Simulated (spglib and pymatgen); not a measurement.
Ce₂Ge₂IrRh: orthorhombic, a = 4.4562 Å, b = 7.4652 Å, c = 7.1383 Å, α = 90.00°, β = 90.00°, γ = 90.00°.

Q: Compute d for (1 3 -1) and (2 -1 3) and their interplanar angle.

A: d(1 3 -1) = 2.078 Å, d(2 -1 3) = 1.589 Å, angle between normals 92.3°; both lie in the zone [8 -5 -7].

Q: Compute d for (-1 3 -2) and (-1 2 0) and their interplanar angle.

A: d(-1 3 -2) = 1.856 Å, d(-1 2 0) = 2.861 Å, angle between normals 33.0°; both lie in the zone [421].

Q: Give the spacings of the planes (-1 -2 3) and (-1 1 1) and the angle between them.

A: d(-1 -2 3) = 1.830 Å, d(-1 1 1) = 3.372 Å, angle between normals 63.1°; both lie in the zone [-5 -2 -3].

The structure is the DFT-relaxed one (GGA, GGA+U or r2SCAN) of Materials Project entry mp-1226896. Analysis: spglib and pymatgen, 0.01 Å.
